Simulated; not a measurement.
This concerns the energy of the reaction as written. Reaction: cell B → cell A + 1/2 O2 (gas). Negative: the products are lower in energy.

Cell A: a periodic stack of composition Ti36Ga34O50, 4.95 g/cm³, lattice held at the given values, so it may be under stress; metallic (partly filled levels) with PBE; spin state with PBE: run without spin, k-point mesh 3×3×1.
```xyz
120
Lattice="8.8072 0.0000 0.0000 4.4036 7.6273 0.0000 0.0000 0.0000 24.4613" Properties=species:S:1:pos:R:3 pbc="T T T"
Ti     7.6190     4.6810     0.5342
Ti     7.4705     6.4865     2.7655
Ti     7.4570     4.2748     4.5241
Ti     7.7337     6.0070     6.6492
Ti     6.1613     2.0379     0.0679
Ti     5.8061     3.5094     2.3303
Ti     5.7861     2.1746     4.7178
Ti     6.2655     3.5089     7.0571
Ti     9.0611     7.2061    -0.4897
Ti     4.8343     0.9337     2.3035
Ti     9.2524     7.2614     4.7417
Ti     4.3862     1.0644     6.9056
Ti     4.7142     4.7155    -0.1081
Ti     4.8723     6.0819     2.5013
Ti     4.8439     4.7502     4.9702
Ti     4.3830     6.3481     7.2714
Ti     3.1375     2.0160     0.5015
Ti     3.1883     4.0352     2.5959
Ti     3.1492     1.9246     4.4929
Ti     2.9164     3.5564     6.8817
Ti     6.1621     7.1518     0.3351
Ti     1.4061     1.0120     2.6225
Ti     5.9000     7.3994     5.1810
Ti     1.6472     1.0184     7.9345
Ti    10.5220     4.5661     0.1612
Ti    10.2222     6.0807     2.4381
Ti    10.2090     4.7568     4.8992
Ti    10.4300     6.4037     7.0698
Ti     9.0230     2.0748     0.3446
Ti     9.3249     3.5862     2.5250
Ti     9.3522     2.3493     5.3998
Ti     8.9833     3.5295     7.9536
Ti    11.9770     7.2313     0.5867
Ti     7.5262     1.4412     2.7320
Ti    12.0163     6.8475     4.5245
Ti     7.3941     1.0580     6.5843
Ga     6.4755     4.2408    16.0426
Ga     7.4070     4.3702    11.9728
Ga    11.5685     7.8416    19.4751
Ga     7.1668     3.1157    21.9822
Ga     9.2929     1.9139    11.2523
Ga     6.6231    -0.2199    16.2078
Ga    12.5188     6.8730    13.4559
Ga    10.7698     5.1608     9.2304
Ga     5.1504     2.3722    19.5078
Ga    10.1329     4.3943    18.8259
Ga     1.5331     0.7542    19.7135
Ga     4.3243     0.0340    21.2560
Ga     6.6237     7.2527    15.8034
Ga     7.0951     5.1032    20.4647
Ga     6.6098     1.5064     9.0280
Ga    10.0345     5.4241    12.3584
Ga     8.7941     1.4939    17.3402
Ga     3.3288     4.4147    14.7577
Ga     4.2009     4.3383    11.3424
Ga     4.5863     1.8223    14.6053
Ga     9.2436     4.8840    15.7032
Ga     7.6623     7.8558    12.5935
Ga     8.0776     1.9719    14.4599
Ga     3.6398     2.2115    10.2901
Ga    -0.1439     0.2747    22.5989
Ga     9.6308     3.0656    21.8949
Ga     8.4493     6.9146    18.2654
Ga     2.8265     2.5253    17.1216
Ga     6.3608     6.2498     9.4248
Ga     8.7922     6.9234     9.1345
Ga     4.5294     5.4347    18.3767
Ga     4.5557     2.6865    22.5851
Ga     6.2505     1.2819    12.0439
Ga     3.3525     5.2169    20.9737
O      7.4195     4.6855     8.1185
O      8.3790     5.0865    18.8590
O      9.4779     8.5545    10.1863
O      5.1116     3.6094    15.0820
O      8.1260     3.1443    16.0311
O      4.5323     1.7134    12.6681
O      2.9173     2.6259    15.2508
O      4.6062     7.5325    18.7501
O      4.3189     3.2171    18.0731
O      6.3759     0.2671    23.6788
O      3.3288     0.3040    14.4177
O      5.9880     4.8610    10.8262
O     10.6122     4.1389    20.6988
O      6.9082     2.1308    20.1245
O     10.8383     7.1623    12.6971
O      8.9465     0.8945    13.0703
O      7.0312     2.8841    13.0523
O      7.6564    -0.0495     8.1900
O      4.1725     5.0903    13.0777
O      7.5316     1.4982    10.6950
O     10.2542     4.6848    14.1065
O      3.2842     2.0656     8.2656
O     12.0420     7.0772    21.2337
O      1.2893     2.3001    18.5595
O      9.6035     7.9094    19.4119
O      2.9813     0.4795    23.7342
O      2.2479     1.1271    11.2157
O      5.0909     4.8187    20.0920
O      6.3069     5.5286    23.7831
O      7.0233     0.9630    17.6098
O      9.5504     2.1939     9.1558
O      6.3690     1.1087    14.9290
O      2.7514     5.7624    18.9675
O      9.0201     5.3213    23.7323
O      9.8673     1.2295    21.4105
O      2.9597     0.5433    17.3319
O      2.8130    -0.5680    20.0087
O      4.6425     4.4652     7.1464
O     10.5831     4.1806    16.9733
O      3.6657     4.5879    22.7578
O      3.9365     2.0441    20.9365
O      8.2118     6.0941    12.2015
O     12.2335     6.2767    15.2849
O      9.4880     6.5440    16.6819
O      5.8563     5.6256    17.1470
O     10.5128     2.8478    23.6924
O      9.4341     0.8064    15.7457
O      7.4714     5.5430    15.1860
O     11.3973     5.2858    10.9527
O      9.1635     3.7846    11.5197
```

Cell B: a periodic stack of composition Ti36Ga34O51, 4.96 g/cm³, lattice held at the given values, so it may be under stress; metallic (partly filled levels) with PBE; spin state with PBE: run without spin, k-point mesh 3×3×1.
```yaml
crystal:
  lattice:
    - [8.80719, 0.00000, 0.00000]
    - [4.40360, 7.62725, 0.00000]
    - [0.00000, 0.00000, 24.46129]
  atoms:
    - { symbol: Ti, position: [0.54978, 0.57026, 0.01661] }
    - { symbol: Ti, position: [0.42109, 0.81389, 0.10380] }
    - { symbol: Ti, position: [0.54223, 0.57842, 0.19324] }
    - { symbol: Ti, position: [0.44809, 0.77861, 0.30115] }
    - { symbol: Ti, position: [0.56074, 0.22868, 0.00757] }
    - { symbol: Ti, position: [0.42631, 0.43771, 0.10348] }
    - { symbol: Ti, position: [0.55155, 0.23332, 0.20332] }
    - { symbol: Ti, position: [0.45312, 0.44221, 0.30019] }
    - { symbol: Ti, position: [0.55374, 0.90500, 0.97656] }
    - { symbol: Ti, position: [0.46460, 0.10559, 0.09678] }
    - { symbol: Ti, position: [0.53183, 0.91482, 0.19445] }
    - { symbol: Ti, position: [0.43145, 0.10874, 0.29511] }
    - { symbol: Ti, position: [0.22798, 0.56340, 0.00792] }
    - { symbol: Ti, position: [0.13383, 0.77421, 0.10458] }
    - { symbol: Ti, position: [0.21825, 0.57987, 0.20431] }
    - { symbol: Ti, position: [0.06956, 0.79836, 0.29699] }
    - { symbol: Ti, position: [0.21377, 0.23123, 0.01405] }
    - { symbol: Ti, position: [0.09258, 0.48462, 0.10138] }
    - { symbol: Ti, position: [0.22874, 0.23149, 0.18728] }
    - { symbol: Ti, position: [0.08640, 0.41890, 0.27920] }
    - { symbol: Ti, position: [0.22489, 0.89920, 0.00825] }
    - { symbol: Ti, position: [0.09560, 0.10829, 0.10804] }
    - { symbol: Ti, position: [0.20540, 0.92101, 0.21697] }
    - { symbol: Ti, position: [0.09698, 0.11016, 0.33385] }
    - { symbol: Ti, position: [0.88416, 0.55373, 0.00402] }
    - { symbol: Ti, position: [0.75534, 0.77419, 0.09818] }
    - { symbol: Ti, position: [0.87631, 0.56368, 0.19231] }
    - { symbol: Ti, position: [0.75816, 0.79230, 0.27685] }
    - { symbol: Ti, position: [0.88992, 0.22121, 0.00715] }
    - { symbol: Ti, position: [0.79661, 0.44008, 0.10087] }
    - { symbol: Ti, position: [0.88884, 0.22679, 0.20178] }
    - { symbol: Ti, position: [0.77046, 0.43323, 0.28475] }
    - { symbol: Ti, position: [0.88218, 0.90012, 0.01695] }
    - { symbol: Ti, position: [0.75862, 0.14080, 0.10350] }
    - { symbol: Ti, position: [0.88686, 0.89913, 0.19278] }
    - { symbol: Ti, position: [0.76395, 0.10798, 0.29894] }
    - { symbol: Ga, position: [0.56503, 0.56544, 0.62784] }
    - { symbol: Ga, position: [0.53096, 0.55720, 0.50058] }
    - { symbol: Ga, position: [0.68266, 0.01062, 0.85197] }
    - { symbol: Ga, position: [0.68709, 0.34669, 0.91239] }
    - { symbol: Ga, position: [0.01105, 0.13320, 0.49843] }
    - { symbol: Ga, position: [0.64815, 0.21696, 0.72250] }
    - { symbol: Ga, position: [0.90322, 0.93263, 0.56028] }
    - { symbol: Ga, position: [0.89356, 0.60364, 0.36295] }
    - { symbol: Ga, position: [0.39043, 0.36537, 0.81523] }
    - { symbol: Ga, position: [0.88407, 0.85238, 0.71956] }
    - { symbol: Ga, position: [0.07330, 0.08634, 0.77123] }
    - { symbol: Ga, position: [0.33226, 0.00734, 0.85559] }
    - { symbol: Ga, position: [0.24455, 0.94123, 0.60706] }
    - { symbol: Ga, position: [0.36671, 0.69126, 0.86151] }
    - { symbol: Ga, position: [0.75663, 0.43676, 0.40028] }
    - { symbol: Ga, position: [0.87914, 0.57285, 0.54427] }
    - { symbol: Ga, position: [0.81527, 0.43950, 0.74605] }
    - { symbol: Ga, position: [0.24205, 0.57322, 0.59930] }
    - { symbol: Ga, position: [0.12673, 0.68956, 0.46893] }
    - { symbol: Ga, position: [0.29673, 0.23911, 0.55018] }
    - { symbol: Ga, position: [0.62058, 0.91435, 0.62782] }
    - { symbol: Ga, position: [0.52128, 0.92331, 0.48996] }
    - { symbol: Ga, position: [0.88659, 0.25522, 0.62619] }
    - { symbol: Ga, position: [0.12898, 0.33919, 0.43629] }
    - { symbol: Ga, position: [0.98669, 0.03184, 0.91079] }
    - { symbol: Ga, position: [0.70789, 0.60016, 0.86731] }
    - { symbol: Ga, position: [0.56070, 0.87202, 0.74403] }
    - { symbol: Ga, position: [0.24527, 0.24975, 0.68960] }
    - { symbol: Ga, position: [0.34472, 0.88661, 0.41200] }
    - { symbol: Ga, position: [0.65263, 0.89634, 0.37173] }
    - { symbol: Ga, position: [0.25885, 0.66100, 0.73493] }
    - { symbol: Ga, position: [0.18654, 0.39531, 0.91575] }
    - { symbol: Ga, position: [0.54593, 0.22888, 0.43116] }
    - { symbol: Ga, position: [0.01600, 0.66909, 0.83412] }
    - { symbol: O, position: [0.56004, 0.55220, 0.34237] }
    - { symbol: O, position: [0.70715, 0.64095, 0.78784] }
    - { symbol: O, position: [0.66346, 0.98768, 0.44122] }
    - { symbol: O, position: [0.47036, 0.49896, 0.56643] }
    - { symbol: O, position: [0.70460, 0.38924, 0.68164] }
    - { symbol: O, position: [0.34303, 0.27476, 0.47148] }
    - { symbol: O, position: [0.11505, 0.56661, 0.53185] }
    - { symbol: O, position: [0.23374, 0.36529, 0.61873] }
    - { symbol: O, position: [0.08013, 0.90036, 0.73099] }
    - { symbol: O, position: [0.40491, 0.31290, 0.73878] }
    - { symbol: O, position: [0.69103, 0.01369, 0.96459] }
    - { symbol: O, position: [0.22126, 0.06496, 0.54009] }
    - { symbol: O, position: [0.33561, 0.68704, 0.45529] }
    - { symbol: O, position: [0.94288, 0.55092, 0.87967] }
    - { symbol: O, position: [0.59106, 0.24801, 0.86096] }
    - { symbol: O, position: [0.98259, 0.92784, 0.48668] }
    - { symbol: O, position: [0.85227, 0.16401, 0.56126] }
    - { symbol: O, position: [0.80605, 0.48201, 0.60041] }
    - { symbol: O, position: [0.52672, 0.24604, 0.35227] }
    - { symbol: O, position: [0.12163, 0.82280, 0.59674] }
    - { symbol: O, position: [0.65651, 0.35284, 0.45463] }
    - { symbol: O, position: [0.82226, 0.78822, 0.58145] }
    - { symbol: O, position: [0.21675, 0.24660, 0.33565] }
    - { symbol: O, position: [0.91984, 0.89163, 0.86507] }
    - { symbol: O, position: [0.06454, 0.30214, 0.74252] }
    - { symbol: O, position: [0.57716, 0.88710, 0.88120] }
    - { symbol: O, position: [0.30960, 0.02495, 0.96183] }
    - { symbol: O, position: [0.11023, 0.13038, 0.42126] }
    - { symbol: O, position: [0.42053, 0.56675, 0.79033] }
    - { symbol: O, position: [0.33568, 0.67572, 0.97144] }
    - { symbol: O, position: [0.81160, 0.23510, 0.77141] }
    - { symbol: O, position: [0.84450, 0.23360, 0.34543] }
    - { symbol: O, position: [0.52755, 0.05298, 0.55626] }
    - { symbol: O, position: [0.05664, 0.63741, 0.75893] }
    - { symbol: O, position: [0.66472, 0.66029, 0.96587] }
    - { symbol: O, position: [0.08878, 0.08351, 0.85018] }
    - { symbol: O, position: [0.44513, 0.03396, 0.68238] }
    - { symbol: O, position: [0.34541, 0.95365, 0.77922] }
    - { symbol: O, position: [0.21115, 0.55133, 0.28940] }
    - { symbol: O, position: [0.74817, 0.74999, 0.69070] }
    - { symbol: O, position: [0.24044, 0.55505, 0.86832] }
    - { symbol: O, position: [0.29248, 0.24049, 0.85470] }
    - { symbol: O, position: [0.66313, 0.67159, 0.50185] }
    - { symbol: O, position: [0.76288, 0.04626, 0.66723] }
    - { symbol: O, position: [0.68967, 0.98202, 0.77409] }
    - { symbol: O, position: [0.35208, 0.59441, 0.66590] }
    - { symbol: O, position: [0.99716, 0.32985, 0.96768] }
    - { symbol: O, position: [0.11279, 0.13508, 0.65055] }
    - { symbol: O, position: [0.48242, 0.79717, 0.61148] }
    - { symbol: O, position: [0.08132, 0.56581, 0.41433] }
    - { symbol: O, position: [0.98421, 0.36609, 0.49746] }
```

Reference: an isolated O2 molecule (triplet) in a box of 11 × 11 × 13 Å.

Plane-wave PAW calculations with the program, its PAW set soft_1, cutoff 420 eV, 500 eV for r2SCAN. The structures are at rest with PBE, within the held lattices; other levels are single points on them. Neutral cells; Fermi-Dirac smearing of at most 0.05 eV in the solids, energies taken to zero width. The lattices are those relaxed with PBE or held as stated, so at other levels the solids can be strained, which adds to the spread. Larger cells are relaxed on a coarser mesh till forces fall under 0.03 eV/Å, which some starts already meet. A dispersion term (D3(BJ), or D4 for r2SCAN) was computed beside these levels and is taken off wherever the name lacks it. Space groups of crystals are read within 0.01 Å. No zero-point or thermal terms. The structures are the rest points that the relaxations reached, not proven lowest. No correction for cell size.

Task: Predict the value from r2SCAN.

Result: 3.41 eV, for cell B → cell A + 1/2 O2 (gas).

Task: How does the value move with the functional?

Result: 
```tsv
Functional	value (eV)	less r2SCAN
PBE	2.86	-0.55
```

The levels shown span 0.55 eV, from PBE (2.86) to r2SCAN (3.41).
